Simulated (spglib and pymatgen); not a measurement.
**Hf2HC in R-3m**

Space group R-3m, hexagonal axes (No. 166); a = 3.2913 Å, b = 3.2913 Å, c = 15.5352 Å, α = 90.00°, β = 90.00°, γ = 120.00°

| atom | site | symmetry | x | y | z |
|---|---|---|---|---|---|
| Hf | 6c | 3m | 0.0000 | 0.0000 | 0.2446 |
| H | 3a | -3m | 0.0000 | 0.0000 | 0.0000 |
| C | 3b | -3m | 0.0000 | 0.0000 | 0.5000 |

All H atoms are moved by 0.15 Å along [100], the rest is kept.

### Question
Give the symmetry of the changed crystal and its independent sites.

### Answer
Monoclinic, point group 2 (order 2, from 12), Pearson symbol mS8. Geometry alone; nothing is said of energy. Sites in one of the equivalent settings:

Space group C2 (No. 5); a = 5.7007 Å, b = 3.2913 Å, c = 5.5161 Å, α = γ = 90.00°, β = 110.15°

```json
[
 {"atom": "Hf", "site": "4c", "symmetry": "1", "x": "0.2446", "y": "0.0000", "z": "0.7337"},
 {"atom": "H", "site": "2a", "symmetry": "2", "x": "0.0000", "y": "0.9544", "z": "0.0000"},
 {"atom": "C", "site": "2b", "symmetry": "2", "x": "0.0000", "y": "0.5000", "z": "0.5000"}
]
```

The structure is the DFT-relaxed one (GGA, GGA+U or r2SCAN) of Materials Project entry mp-1224333. By spglib and pymatgen, symprec 0.01 Å.
